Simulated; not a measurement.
**What each level gives and costs: GaP (P1, 2 atoms in the cell)**

```yaml
crystal:
  lattice:
    - [0.00000, 2.72581, 2.72581]
    - [2.72581, 0.00000, 2.72581]
    - [2.72581, 2.72581, 0.00000]
  atoms:
    - { symbol: Ga, position: [0.00576, 0.00272, 0.99590] }
    - { symbol: P, position: [0.24424, 0.24728, 0.25410] }
```

Program: an electronic-structure code, default PAW files made with PBE; each row names its functional.

Base settings: basis.ecutwfc = 420 eV; kpoints.mp_grid.grid = 6 6 6; kpoints.mp_grid.shift = 0.5 0.5 0.5; hamiltonian.xc = hse06; hamiltonian.pseudopotentials = {kind: paw} (the program's default PAW files); scf.occupations.method = gaussian; scf.occupations.width = 0.01 eV.

Differences are taken from HSE06, a reference of convenience: it is no measurement, and no ranking of the functionals follows.

Core times come from one kind of shared machine and are given to one figure; runs under 30 s give none.

The starting cell comes from a database of computed structures (which also holds hypothetical and non-ambient phases and stackings), without a prior relaxation at this level. Its atoms were displaced at random from the sites of space group no. 216. The program's pressure includes its estimate of the finite-basis (Pulay) stress. Another mesh or the band path of this cell gives a smaller gap, so this value is not converged in the mesh.

```tsv
level	gap on the mesh less reference (eV)	pressure less reference (GPa)	core time / reference (rough)
PBE	-0.665	1.80	–
PBE0	0.666	-0.24	1
HSE06	0.000	0.00	1
```

PBE ran in under 30 s, against roughly 100 s for HSE06.

Keys are those of the program.
